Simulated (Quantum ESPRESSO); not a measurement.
Quantum ESPRESSO 7.5 runs on several systems. Levels: (1) DFT, PBE, plane waves, PseudoDojo 0.5 standard norm-conserving PBE (local tails restored to the Coulomb form); (2) DFT, PBE, plane waves, SSSP 1.1.2 efficiency PBE. Common settings: task = scf, tprnfor = true, tstress = false, diagonalization = david (default), mixing_mode = plain (default), mixing_beta = 0.7 (default), mixing_ndim = 8 (default).

One run each, counts alone.

| no. | system | kind | level | k_points | ecutwfc | ecutrho | occupations | k-points computed | bands | electrons | layout | SCF iterations |
|---|---|---|---|---|---|---|---|---|---|---|---|---|
| 1 | fcc Cu with 2 Al on Cu sites (Al2Cu6), unrelaxed at the host's lattice constant, 8 atoms | metal, bulk | (1) | 3×3×3 | 92 Ry | 368 Ry | smearing | 8 | 72 | 120 | 8 ranks | 12 |
| 2 | W(110) slab of 7 layers, 1x1, atoms displaced (W7), unrelaxed, 7 atoms | metal, slab or sheet | (2) | 5×6×1 | 45 Ry | 360 Ry | smearing | 28 | 59 | 98 | 8 ranks | 29 |
| 3 | unreconstructed Si(100) slab of 7 layers, 1x1 (Si7), unrelaxed, 7 atoms | group-14 elements, slab or sheet | (2) | 4×4×1 | 45 Ry | 360 Ry | smearing | 6 | 18 | 28 | 8 ranks | 11 |
| 4 | zinc-blende GaP, atoms displaced (Ga8P8), 16 atoms | compound, bulk | (2) | 2×2×2 | 45 Ry | 360 Ry | fixed | 8 | 72 | 144 | 8 ranks | 12 |
| 5 | WSe2 sheet, 1x1, atoms displaced, 3 atoms | compound, slab or sheet | (1) | 5×5×1 | 86 Ry | 344 Ry | fixed | 13 | 23 | 46 | 8 ranks | 15 |
| 6 | fcc Al, atoms displaced (Al16), 16 atoms | metal, long cell | (1) | 4×4×1 | 40 Ry | 160 Ry | smearing | 10 | 29 | 48 | 8 ranks | 17 |
| 7 | bcc Ta, atoms displaced, 2 atoms | metal, bulk | (1) | 5×9×9 | 58 Ry | 232 Ry | smearing | 383 | 17 | 26 | 8 ranks | 9 |
| 8 | Al(111) slab of 5 layers, 1x1, atoms displaced (Al5), unrelaxed, 5 atoms | metal, slab or sheet | (2) | 12×12×1 | 45 Ry | 360 Ry | smearing | 74 | 12 | 15 | 8 ranks | 16 |

Changes, each made alone in every run:
A. mixing_mode: plain (default) → TF; mixing_beta: 0.7 (default) → 1
B. mixing_beta: 0.7 (default) → 0.2

Problem. Predict, system by system, whether each change lowers, keeps or raises the SCF iterations (bar: a quarter, and three at the least).

Solution. 
- A helps for 6 and costs for 3, 5; within the bar: 1, 2, 4, 7, 8. Ratios by kind (metal, bulk: 0.78 to 1.0; metal, slab or sheet: 0.81 to 1.0).
- B helps for 2 and costs for 3, 4; within the bar: 1, 5, 6, 7, 8. Ratios by kind (metal, bulk: 1.1 to 1.1; metal, slab or sheet: 0.72 to 1.0).

```tsv
no.	before	A (ratio)	B (ratio)
1	12	12 (1.0)	13 (1.1)
2	29	29 (1.0)	21 (0.72)
3	11	22 (2.0)	16 (1.5)
4	12	12 (1.0)	25 (2.1)
5	15	27 (1.8)	17 (1.1)
6	17	11 (0.65)	19 (1.1)
7	9	7 (0.78)	10 (1.1)
8	16	13 (0.81)	16 (1.0)
```

Pairs with a ratio agree in their result (bars such as 1.0 meV/atom in energy).
